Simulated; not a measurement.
Consider O vacancy in YOF (R-3m), charge state +2. These are PBE, PAW (plane waves to 420 eV) values and carry that method's errors.

Settings: 72 host sites, the relaxed PBE lattice, the Γ point alone, smearing 0.01 eV, spin-restricted, no image-charge correction. No zero-point or tunnelling terms. The charge state is imposed; whether it is stable for some Fermi level was not computed. Forms of the defect that were not tried may lie lower.

Barriers: single points on a 2×2×2 k-point mesh shifted by half a step along c at the bands' geometries.

Relaxed starting cell (atoms counted from 1):

```yaml
crystal:
  lattice:
    - [7.63903, 0.00000, 0.00000]
    - [-3.81952, 6.61560, 0.00000]
    - [0.00000, 0.00000, 19.10857]
  atoms:
    - { symbol: Y, position: [0.33121, 0.16739, 0.07069] }
    - { symbol: Y, position: [0.33129, 0.66395, 0.07065] }
    - { symbol: Y, position: [0.83476, 0.16736, 0.07068] }
    - { symbol: Y, position: [0.83243, 0.66622, 0.06976] }
    - { symbol: Y, position: [0.98793, 0.97739, 0.25596] }
    - { symbol: Y, position: [0.98780, 0.51063, 0.25602] }
    - { symbol: Y, position: [0.49893, 0.99955, 0.26260] }
    - { symbol: Y, position: [0.52121, 0.51057, 0.25602] }
    - { symbol: O, position: [0.16893, 0.83452, 0.28772] }
    - { symbol: O, position: [0.66397, 0.32946, 0.28775] }
    - { symbol: O, position: [0.66403, 0.83451, 0.28772] }
    - { symbol: O, position: [0.16572, 0.33288, 0.04496] }
    - { symbol: O, position: [0.17051, 0.83533, 0.04499] }
    - { symbol: O, position: [0.66333, 0.32806, 0.04508] }
    - { symbol: O, position: [0.66342, 0.83530, 0.04496] }
    - { symbol: F, position: [0.99507, 0.99158, 0.13105] }
    - { symbol: F, position: [0.99535, 0.50379, 0.13108] }
    - { symbol: F, position: [0.49897, 0.99902, 0.14258] }
    - { symbol: F, position: [0.50693, 0.50375, 0.13109] }
    - { symbol: F, position: [0.30048, 0.19806, 0.21836] }
    - { symbol: F, position: [0.29977, 0.60108, 0.21874] }
    - { symbol: F, position: [0.89659, 0.19834, 0.21840] }
    - { symbol: F, position: [0.83232, 0.66623, 0.20646] }
    - { symbol: Y, position: [0.16565, 0.33286, 0.42174] }
    - { symbol: Y, position: [0.16898, 0.83454, 0.40767] }
    - { symbol: Y, position: [0.66398, 0.32946, 0.40769] }
    - { symbol: Y, position: [0.66396, 0.83454, 0.40763] }
    - { symbol: Y, position: [0.33288, 0.16562, 0.59535] }
    - { symbol: Y, position: [0.33289, 0.66727, 0.59535] }
    - { symbol: Y, position: [0.83123, 0.16560, 0.59535] }
    - { symbol: Y, position: [0.83232, 0.66617, 0.59544] }
    - { symbol: O, position: [0.99998, 0.00147, 0.62259] }
    - { symbol: O, position: [0.99999, 0.49852, 0.62257] }
    - { symbol: O, position: [0.49900, 0.99951, 0.62018] }
    - { symbol: O, position: [0.49703, 0.49854, 0.62262] }
    - { symbol: O, position: [0.01285, 0.02730, 0.37079] }
    - { symbol: O, position: [0.01276, 0.48561, 0.37084] }
    - { symbol: O, position: [0.49898, 0.99950, 0.37840] }
    - { symbol: O, position: [0.47120, 0.48558, 0.37081] }
    - { symbol: F, position: [0.33486, 0.16361, 0.46389] }
    - { symbol: F, position: [0.33487, 0.67131, 0.46387] }
    - { symbol: F, position: [0.82719, 0.16362, 0.46392] }
    - { symbol: F, position: [0.83229, 0.66619, 0.44647] }
    - { symbol: F, position: [0.16571, 0.33285, 0.53737] }
    - { symbol: F, position: [0.15083, 0.82547, 0.53251] }
    - { symbol: F, position: [0.67296, 0.34762, 0.53252] }
    - { symbol: F, position: [0.67302, 0.82541, 0.53252] }
    - { symbol: Y, position: [0.99903, 0.99955, 0.74188] }
    - { symbol: Y, position: [0.99903, 0.49950, 0.74188] }
    - { symbol: Y, position: [0.49903, 0.99953, 0.74226] }
    - { symbol: Y, position: [0.49899, 0.49950, 0.74188] }
    - { symbol: Y, position: [0.16573, 0.33288, 0.92339] }
    - { symbol: Y, position: [0.16654, 0.83330, 0.92407] }
    - { symbol: Y, position: [0.66532, 0.33205, 0.92408] }
    - { symbol: Y, position: [0.66534, 0.83329, 0.92407] }
    - { symbol: O, position: [0.33190, 0.16681, 0.95517] }
    - { symbol: O, position: [0.33184, 0.66512, 0.95515] }
    - { symbol: O, position: [0.83349, 0.16681, 0.95516] }
    - { symbol: O, position: [0.83236, 0.66612, 0.95516] }
    - { symbol: O, position: [0.33335, 0.16517, 0.71213] }
    - { symbol: O, position: [0.33334, 0.66820, 0.71213] }
    - { symbol: O, position: [0.83035, 0.16519, 0.71213] }
    - { symbol: O, position: [0.83236, 0.66617, 0.71163] }
    - { symbol: F, position: [0.16566, 0.33281, 0.79733] }
    - { symbol: F, position: [0.16502, 0.83255, 0.79800] }
    - { symbol: F, position: [0.66604, 0.33353, 0.79802] }
    - { symbol: F, position: [0.66608, 0.83255, 0.79799] }
    - { symbol: F, position: [0.99907, 0.99960, 0.86998] }
    - { symbol: F, position: [0.99913, 0.49952, 0.86995] }
    - { symbol: F, position: [0.49904, 0.99950, 0.86993] }
    - { symbol: F, position: [0.49893, 0.49951, 0.86995] }
```
Cell charge +2.

End state 1 differs by these moves (Å; atoms that move under 0.08 Å are left out):

```csv
atom,element,Δx,Δy,Δz
5,Y,-0.02,0.14,0.06
6,Y,0.13,-0.07,-0.21
8,Y,-0.13,-0.05,0.06
9,O,-0.02,-0.19,0.16
10,O,0.16,0.12,0.16
16,F,0.08,0.10,0.06
18,F,-0.09,0.06,-0.16
19,F,-0.04,-0.12,0.06
20,F,0.37,-0.21,0.04
21,F,0.03,0.45,-0.30
22,F,-0.37,-0.24,-0.30
24,Y,0.13,-0.07,-0.21
25,Y,-0.02,0.14,0.06
26,Y,-0.13,-0.05,0.06
36,O,-0.02,-0.19,0.16
37,O,1.59,-0.92,-1.43
39,O,0.16,0.12,0.16
41,F,-0.37,-0.24,-0.30
42,F,0.03,0.44,-0.30
43,F,0.37,-0.21,0.03
45,F,0.08,0.10,0.06
46,F,-0.05,-0.12,0.06
47,F,-0.08,0.05,-0.16
```

Q: Give the forward and backward barriers to end state 1 at the level PBE, PAW.

A: forward 0.67 eV, backward 0.67 eV; at the saddle point atom 37 has neighbours 2 Y at 2.06 Å. The saddle point's order was not checked, and it lies on a symmetry element of the cell, where a band can be held.
